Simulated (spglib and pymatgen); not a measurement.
Sr$_{3}$Ca in P6₃/mmc

```cif
data_Ca2Sr6
_chemical_formula_sum 'Sr6 Ca2'
_space_group_name_H-M_alt 'P63/mmc'
_space_group_IT_number 194
_space_group_name_Hall '-P 6c 2c'
_cell_length_a 8.43815
_cell_length_b 8.43815
_cell_length_c 6.89078
_cell_angle_alpha 90.000
_cell_angle_beta 90.000
_cell_angle_gamma 120.000
loop_
_atom_site_label
_atom_site_type_symbol
_atom_site_symmetry_multiplicity
_atom_site_Wyckoff_symbol
_atom_site_fract_x
_atom_site_fract_y
_atom_site_fract_z
_atom_site_occupancy
Sr1 Sr 6 h 0.16855 0.33710 0.25000 1
Ca1 Ca 2 d 0.66667 0.33333 0.25000 1
```

Q: How many optical modes are there at Γ, of which symmetry, and which show in IR and Raman spectra?

A: Point group 6/mmm, 8 atoms in the primitive cell, 24 modes. Γ = A1g + A2g + 2B1g + E1g + 3E2g + 2A2u + B1u + B2u + 3E1u + E2u. Acoustic: A2u + E1u. IR active: A2u + 2E1u. Raman active: A1g + E1g + 3E2g. Silent: A2g + 2B1g + B1u + B2u + E2u. (Labels as in phonopy's character tables, standard setting.)

Coordinates from mp-1187116 of the Materials Project (computed, not measured). By spglib and pymatgen, symprec 0.01 Å.
